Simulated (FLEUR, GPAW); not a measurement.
A GPAW input for a self-consistent single point of PbS (Cmc2_1, 4 atoms in the cell) (DFT PBEsol, plane waves, GPAW PAW datasets PBEsol (made by gpaw-setup)):

```python
from ase import Atoms
from ase.units import GPa
from gpaw import GPAW, PW, FermiDirac

atoms = Atoms(['Pb', 'Pb', 'S', 'S'],
              cell=[[2.052415, -3.557985, 0.000000],
                    [2.052415, 3.557985, 0.000000],
                    [0.000000, 0.000000, 7.543308]],
              scaled_positions=[[0.001030, 0.998970, 0.486730],
                                [0.998970, 0.001030, 0.986730],
                                [0.667150, 0.332850, 0.692470],
                                [0.332850, 0.667150, 0.192470]],
              pbc=True)

calc = GPAW(mode=PW(550),
            xc='PBEsol',
            kpts=(5, 5, 3),
            occupations=FermiDirac(0.0),
            nbands=-4,
            convergence={'forces': 0.001, 'bands': -2},
            symmetry={'symmorphic': False, 'tolerance': 0.0005},
            maxiter=150)

atoms.calc = calc

energy = atoms.get_potential_energy()
print('Energy (eV):', round(energy, 6))
forces = atoms.get_forces()
print('Forces (eV/Ang):')
print(forces.round(5))
stress = atoms.get_stress()
print('Stress (GPa, Voigt):', (stress / GPa).round(4))
```

Problem. Translate this input to FLEUR.

Solution. One input that does it (others would too):

Input of the input generator:

```
PbS FLAPW
&input film=f /
3.8785022441 -6.7236172055 0.0000000000
3.8785022441 6.7236172055 0.0000000000
0.0000000000 0.0000000000 14.2547861937
1.0
1.0 1.0 1.0

4
82 0.0010300000 0.9989700000 0.4867300000
82 0.9989700000 0.0010300000 0.9867300000
16 0.6671500000 0.3328500000 0.6924700000
16 0.3328500000 0.6671500000 0.1924700000

&comp jspins=1 /
&exco xctyp='PBEs' /
&kpt div1=5 div2=5 div3=3 /
&end /
```

```xml
<?xml version="1.0" encoding="UTF-8" standalone="no"?>
<fleurInput fleurInputVersion="0.39">
   <comment>
      PbS FLAPW                                                                                           
   </comment>
   <calculationSetup>
      <cutoffs Kmax="4.1" Gmax="12.3" GmaxXC="12.3" numbands="0"/>
      <scfLoop itmax="80" minDistance="0.00001" maxIterBroyd="40" imix="Anderson" alpha="0.05" precondParam="0.0" spinf="2.0"/>
      <coreElectrons ctail="T" frcor="F" kcrel="0" coretail_lmax="0"/>
      <xcFunctional name="PBEs" relativisticCorrections="F"/>
      <magnetism jspins="1"/>
      <soc l_soc="F" theta="0.0" phi="0.0" spav="F"/>
      <expertModes spex="0" secvar="F"/>
      <geometryOptimization l_f="T" forcealpha="1.0" forcemix="BFGS" epsdisp="0.00001" epsforce="0.00001"/>
      <ldaU l_linMix="F" mixParam="0.05" spinf="1.0"/>
   </calculationSetup>
   <cell>
      <bzIntegration valenceElectrons="40.0" mode="hist" fermiSmearingEnergy="0.0001">
         <kPointListSelection listName="default-1"/>
         <!-- k-points included here -->
         <xi:include xmlns:xi="http://www.w3.org/2001/XInclude" href="kpts.xml"> </xi:include>
      </bzIntegration>
      <!-- symmetry operations included here -->
      <xi:include xmlns:xi="http://www.w3.org/2001/XInclude" href="sym.xml"> </xi:include>
      <bulkLattice scale="1.0">
         <bravaisMatrix>
            <row-1>    3.8785022440999999    -6.7236172055000001     0.0000000000000000</row-1>
            <row-2>    3.8785022440999999     6.7236172055000001     0.0000000000000000</row-2>
            <row-3>    0.0000000000000000     0.0000000000000000    14.2547861936999993</row-3>
         </bravaisMatrix>
      </bulkLattice>
   </cell>
   <atomSpecies>
      <species name="Lead (Pb)" element="Pb" atomicNumber="82">
         <mtSphere radius="2.68" gridPoints="925" logIncrement="0.015"/>
         <atomicCutoffs lmax="10" lnonsphr="8"/>
         <electronConfig flipSpins="F">
            <coreConfig>(1s1/2) (2s1/2) (2p1/2) (2p3/2) (3s1/2) (3p1/2) (3p3/2) (4s1/2) (3d3/2) (3d5/2) (4p1/2) (4p3/2) (5s1/2) (4d3/2) (4d5/2) (4f5/2) (4f7/2) (5p1/2) (5p3/2)</coreConfig>
            <valenceConfig>(6s1/2) (5d3/2) (5d5/2) (6p1/2) (6p3/2)</valenceConfig>
            <stateOccupation state="(6p1/2)" spinUp="0.3333333333333" spinDown="0.3333333333333"/>
            <stateOccupation state="(6p3/2)" spinUp="0.6666666666667" spinDown="0.6666666666667"/>
         </electronConfig>
         <energyParameters s="6" p="6" d="6" f="5"/>
         <lo type="SCLO" l="2" n="5" eDeriv="0"/>
      </species>
      <species name="Sulfur (S)" element="S" atomicNumber="16">
         <mtSphere radius="1.97" gridPoints="681" logIncrement="0.017"/>
         <atomicCutoffs lmax="8" lnonsphr="6"/>
         <electronConfig flipSpins="F">
            <coreConfig>(1s1/2) (2s1/2) (2p1/2) (2p3/2)</coreConfig>
            <valenceConfig>(3s1/2) (3p1/2) (3p3/2)</valenceConfig>
            <stateOccupation state="(3p1/2)" spinUp="0.6666666666667" spinDown="0.6666666666667"/>
            <stateOccupation state="(3p3/2)" spinUp="1.3333333333333" spinDown="1.3333333333333"/>
         </electronConfig>
         <energyParameters s="3" p="3" d="3" f="4"/>
      </species>
   </atomSpecies>
   <atomGroups>
      <atomGroup species="Lead (Pb)">
         <relPos label="                   1">.0010300000 -.0010300000 .4867300000</relPos>
         <relPos label="                   2">-.0010300000 .0010300000 -.0132700000</relPos>
         <force calculate="T" relaxXYZ="TTT"/>
      </atomGroup>
      <atomGroup species="Sulfur (S)">
         <relPos label="                   3">-.3328500000 .3328500000 -.3075300000</relPos>
         <relPos label="                   4">.3328500000 -.3328500000 .1924700000</relPos>
         <force calculate="T" relaxXYZ="TTT"/>
      </atomGroup>
   </atomGroups>
   <output dos="F" band="F" slice="F">
      <checks vchk="F" cdinf="F"/>
      <bandDOS minEnergy="-.5*Htr" maxEnergy="0.5*Htr" sigma="0.015" storeEVData="T"/>
      <vacuumDOS vacdos="F" integ="F" star="F" nstars="0" locx1="0.0" locy1="0.0" locx2="0.0" locy2="0.0" nstm="0" tworkf="0.0"/>
      <unfoldingBand unfoldBand="F" supercellX="1" supercellY="1" supercellZ="1"/>
      <plotting iplot="0" polar="F">
         <plot TwoD="T" vec1="  1.0  0.0  0.0" vec2="  0.0  1.0  0.0" vec3="  0.0  0.0  1.0" zero="  0.0  0.0  0.0" file="plot"/>
      </plotting>
      <chargeDensitySlicing numkpt="0" minEigenval="0.0" maxEigenval="0.0" nnne="0" pallst="F"/>
      <specialOutput eonly="F"/>
      <magneticCircularDichroism mcd="F" energyLo="-10.0" energyUp="0.0"/>
   </output>
  <!-- We include the file relax.xml here to enable relaxations (see documentation) -->
  <xi:include xmlns:xi="http://www.w3.org/2001/XInclude" href="relax.xml"> <xi:fallback/> </xi:include>
</fleurInput>
```

Basis settings and potentials, where a program has them, do not carry over. This input uses DFT, PBEsol, all-electron FLAPW (FLEUR), scalar-relativistic valence. Both were run: gap on the mesh 0.687 eV in GPAW and 0.713 in FLEUR.

On GPAW: the starting cell comes from a database of computed structures (which also holds hypothetical and non-ambient phases and stackings), without a prior relaxation at this level. Its lattice was rescaled by a random factor within 2.5 % of one. Spin-orbit coupling is off. Another mesh or the band path of this cell gives a smaller gap, so this value is not converged in the mesh.

On FLEUR: the starting cell comes from a database of computed structures (which also holds hypothetical and non-ambient phases and stackings), without a prior relaxation at this level. Its lattice was rescaled by a random factor within 2.5 % of one. Spin-orbit coupling is off. Values depend on the basis (sphere radii, cutoffs, local orbitals), which need not be converged.
